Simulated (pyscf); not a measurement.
•HN–Si(OH)(OH)–OH + H₃C–N•–CH₃ → :N–Si(OH)(OH)–OH [triplet] + H₃C–NH–CH₃, a hydrogen abstraction (triplet surface; H–N broken, H–N formed). PySCF, gas phase, ωB97X-D3(BJ)/def2-SVP geometries. Energies in eV from the separated reactants.

AM1 to PM7: differences of heats of formation from MOPAC, which are fitted to 298 K values and so differ in kind from electronic energies by zero-point and thermal terms. Open shells are spin-unrestricted. 

**Question.** Quick PM6 single points give ΔE‡ = 1.09 eV and ΔE = +0.57 eV. What does ωB97M-D3(BJ)/def2-TZVP give, and how far is the quick result from it?

**Answer.** ωB97M-D3(BJ)/def2-TZVP gives ΔE‡ = 0.33 eV and ΔE = +0.14 eV. PM6 lies 0.76 eV over it in the barrier and 0.43 eV over it in the reaction energy, so on this step it does not hold to within 0.13 eV. ωB97M-D3(BJ)/def2-TZVP has limits of its own. On the reactant side the descent ends in a complex, 0.30 eV under the separated species and 0.64 eV under the saddle at ωB97X-D3(BJ)/def2-TZVP. •HN–Si(OH)(OH)–OH + H₃C–N•–CH₃ also meet on a surface of lower spin, which isn't treated here. H₃C–N•–CH₃ lies 0.44 eV over its isomer H₃C–CH•–NH₂ (electronic energy, ωB97M-D3(BJ)/def2-TZVP). H₃C–NH–CH₃ lies 0.34 eV over its isomer H₃C–CH₂–NH₂ (electronic energy, ωB97M-D3(BJ)/def2-TZVP). This is the saddle that the search found; another between the same sides may lie lower. The angle at the transferred H is 155°.
